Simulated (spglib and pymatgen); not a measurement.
An unreduced description of a crystal follows.

```cif
data_F6KRb2Ru
_chemical_formula_sum 'F6 K1 Rb2 Ru1'
_space_group_name_H-M_alt 'P 1'
_space_group_IT_number 1
_cell_length_a 6.44550
_cell_length_b 6.44550
_cell_length_c 9.11532
_cell_angle_alpha 45.000
_cell_angle_beta 90.000
_cell_angle_gamma 120.000
loop_
_space_group_symop_operation_xyz
  'x, y, z'
loop_
_atom_site_label
_atom_site_type_symbol
_atom_site_fract_x
_atom_site_fract_y
_atom_site_fract_z
_atom_site_occupancy
F1 F 0.16459 0.62565 0.93489 1
F2 F 0.71987 0.18093 0.37961 1
F3 F 0.71987 0.18093 0.93489 1
F4 F 0.71987 0.62565 0.93489 1
F5 F 0.71987 0.73621 0.37961 1
F6 F 0.27515 0.73621 0.37961 1
K1 K 0.71987 0.18093 0.65725 1
Rb1 Rb 0.21987 0.18093 0.40725 1
Rb2 Rb 0.21987 0.18093 0.90725 1
Ru1 Ru 0.71987 0.18093 0.15725 1
```

Determine the space group and list the independent atoms.

Cubic, point group m-3m, Pearson symbol cF40; the primitive cell holds 10 atoms. Sites, in one of the equivalent choices of origin:

Space group Fm-3m (No. 225); a = 9.115 Å, b = 9.115 Å, c = 9.115 Å, α = 90.00°, β = 90.00°, γ = 90.00°

```csv
atom,site,symmetry,x,y,z
K,4b,m-3m,0.5000,0.5000,0.5000
Rb,8c,-43m,0.2500,0.2500,0.2500
Ru,4a,m-3m,0.0000,0.0000,0.0000
F,24e,4m.m,0.0000,0.0000,0.2224
```

Structure: Materials Project mp-1113753, relaxed with DFT. Worked out with spglib and pymatgen to 0.01 Å.
